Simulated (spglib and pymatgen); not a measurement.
# LiVPO5 in P-1

Space group P-1 (No. 2); a = 6.832 Å, b = 7.151 Å, c = 8.041 Å, α = 89.64°, β = 88.50°, γ = 63.93°

| atom | site | symmetry | x | y | z |
|---|---|---|---|---|---|
| Li | 2i | 1 | 0.7854 | 0.3009 | 0.0792 |
| Li | 2i | 1 | 0.2919 | 0.1866 | 0.5726 |
| V | 2i | 1 | 0.2475 | 0.9774 | 0.2351 |
| V | 2i | 1 | 0.2439 | 0.4811 | 0.2625 |
| P | 2i | 1 | 0.2368 | 0.2506 | 0.9124 |
| P | 2i | 1 | 0.7402 | 0.2440 | 0.4140 |
| O | 2i | 1 | 0.4430 | 0.0878 | 0.8213 |
| O | 2i | 1 | 0.1321 | 0.1428 | 0.0290 |
| O | 2i | 1 | 0.9349 | 0.0931 | 0.3062 |
| O | 2i | 1 | 0.6486 | 0.1191 | 0.5273 |
| O | 2i | 1 | 0.2423 | 0.2514 | 0.3256 |
| O | 2i | 1 | 0.2647 | 0.7434 | 0.1675 |
| O | 2i | 1 | 0.0817 | 0.3605 | 0.7677 |
| O | 2i | 1 | 0.2830 | 0.4096 | 0.0139 |
| O | 2i | 1 | 0.5697 | 0.3758 | 0.2852 |
| O | 2i | 1 | 0.1887 | 0.6198 | 0.4794 |

Question: Generate every atomic position in the conventional cell.

Answer: 32 atoms, in fractional coordinates:

```
atom       x       y       z
----  ------  ------  ------
Li    0.2146  0.6991  0.9208
Li    0.7854  0.3009  0.0792
Li    0.2919  0.1866  0.5726
Li    0.7081  0.8134  0.4274
V     0.2475  0.9774  0.2351
V     0.7525  0.0226  0.7649
V     0.2439  0.4811  0.2625
V     0.7561  0.5189  0.7375
P     0.2368  0.2506  0.9124
P     0.7632  0.7494  0.0876
P     0.2598  0.7560  0.5860
P     0.7402  0.2440  0.4140
O     0.4430  0.0878  0.8213
O     0.5570  0.9122  0.1787
O     0.1321  0.1428  0.0290
O     0.8679  0.8572  0.9710
O     0.0651  0.9069  0.6938
O     0.9349  0.0931  0.3062
O     0.3514  0.8809  0.4727
O     0.6486  0.1191  0.5273
O     0.2423  0.2514  0.3256
O     0.7577  0.7486  0.6744
O     0.2647  0.7434  0.1675
O     0.7353  0.2566  0.8325
O     0.0817  0.3605  0.7677
O     0.9183  0.6395  0.2323
O     0.2830  0.4096  0.0139
O     0.7170  0.5904  0.9861
O     0.4303  0.6242  0.7148
O     0.5697  0.3758  0.2852
O     0.1887  0.6198  0.4794
O     0.8113  0.3802  0.5206
```

Structure: Materials Project mp-26091, relaxed with DFT. (spglib and pymatgen; tolerance 0.01 Å.)
